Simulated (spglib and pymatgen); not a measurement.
Ho$_{2}$Si$_{4}$Mo$_{3}$: a form to analyse

Space group P2₁/c (No. 14); a = 6.8251 Å, b = 6.8900 Å, c = 6.7103 Å, α = γ = 90.00°, β = 108.80°

```
atom  site  symmetry       x       y       z
----  ----  --------  ------  ------  ------
Ho      4e         1  0.1915  0.1701  0.0625
Si      4e         1  0.0899  0.9553  0.3682
Si      4e         1  0.5049  0.3689  0.3726
Mo      2d        -1  0.5000  0.0000  0.5000
Mo      4e         1  0.2496  0.6625  0.2485
```

**Question.** Which lines does a powder of this crystal give with neutron radiation (λ = 1.5401 Å)?

**Answer.** Simulated powder pattern, neutron, λ = 1.5401 Å (kinematic, ideal powder, no thermal factors, coherent scattering alone; the 30 strongest lines at most, above 1 %, up to 2θ = 90°):

```json
[
 {"2θ (°)": "34.55", "I/Imax (%)": "32", "hkl": "(121)"},
 {"2θ (°)": "35.08", "I/Imax (%)": "34", "hkl": "(-2 1 2)"},
 {"2θ (°)": "37.37", "I/Imax (%)": "25", "hkl": "(211)"},
 {"2θ (°)": "37.41", "I/Imax (%)": "100", "hkl": "(-2 2 1)"},
 {"2θ (°)": "37.64", "I/Imax (%)": "87", "hkl": "(112)"},
 {"2θ (°)": "37.69", "I/Imax (%)": "30", "hkl": "(-1 2 2)"},
 {"2θ (°)": "38.15", "I/Imax (%)": "38", "hkl": "(220)"},
 {"2θ (°)": "41.77", "I/Imax (%)": "66", "hkl": "(031)+(-3 1 1)"},
 {"2θ (°)": "41.90", "I/Imax (%)": "32", "hkl": "(300)"},
 {"2θ (°)": "42.40", "I/Imax (%)": "29", "hkl": "(-3 0 2)"},
 {"2θ (°)": "42.44", "I/Imax (%)": "76", "hkl": "(-1 1 3)"},
 {"2θ (°)": "55.19", "I/Imax (%)": "19", "hkl": "(041)"},
 {"2θ (°)": "57.44", "I/Imax (%)": "20", "hkl": "(-1 3 3)"},
 {"2θ (°)": "60.66", "I/Imax (%)": "13", "hkl": "(312)"},
 {"2θ (°)": "60.98", "I/Imax (%)": "14", "hkl": "(213)"},
 {"2θ (°)": "61.58", "I/Imax (%)": "15", "hkl": "(-1 2 4)"},
 {"2θ (°)": "61.80", "I/Imax (%)": "27", "hkl": "(-3 1 4)"},
 {"2θ (°)": "64.26", "I/Imax (%)": "35", "hkl": "(331)"},
 {"2θ (°)": "64.76", "I/Imax (%)": "28", "hkl": "(133)"},
 {"2θ (°)": "65.00", "I/Imax (%)": "30", "hkl": "(-3 3 3)"},
 {"2θ (°)": "77.37", "I/Imax (%)": "13", "hkl": "(-2 5 2)"},
 {"2θ (°)": "78.92", "I/Imax (%)": "15", "hkl": "(152)"},
 {"2θ (°)": "79.00", "I/Imax (%)": "15", "hkl": "(-4 4 1)"},
 {"2θ (°)": "79.86", "I/Imax (%)": "14", "hkl": "(-1 4 4)"},
 {"2θ (°)": "80.39", "I/Imax (%)": "14", "hkl": "(-5 1 4)"},
 {"2θ (°)": "80.48", "I/Imax (%)": "38", "hkl": "(025)+(-2 4 4)"},
 {"2θ (°)": "80.90", "I/Imax (%)": "16", "hkl": "(-4 1 5)"},
 {"2θ (°)": "84.22", "I/Imax (%)": "17", "hkl": "(060)"},
 {"2θ (°)": "85.23", "I/Imax (%)": "22", "hkl": "(-6 0 2)+(-4 2 5)"},
 {"2θ (°)": "87.03", "I/Imax (%)": "25", "hkl": "(-2 0 6)"}
]
```

Structure: Materials Project mp-1105923, relaxed with DFT. By spglib and pymatgen, symprec 0.01 Å.
